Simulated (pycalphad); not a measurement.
CALPHAD calculation (pycalphad, COST 507 light-alloy database (1999)), 1 atm. The data set is of 1999 and partly superseded. Phase fractions are per mole of atoms. Diffusion is slow at the low end, where real alloys seldom reach equilibrium.

Question: Give the equilibrium state of Ti-5.929Ta (wt.%) at 277 °C.

Answer: 
```
T = 550.00 K, P = 101325 Pa, N = 1 mol of atoms
G = -19272 J/mol, H = 6980 J/mol, S = 47.73 J/(mol K)  (SER reference)
chemical potentials (J/mol): Ti -19171, Ta -25319
phase             fraction      x(Ti)      x(Ta)
HCP_A3              0.9909     0.9919     0.0081
BCC_A2              0.0091     0.0766     0.9234
```

BCC_A2 is bcc; HCP_A3 is hcp.
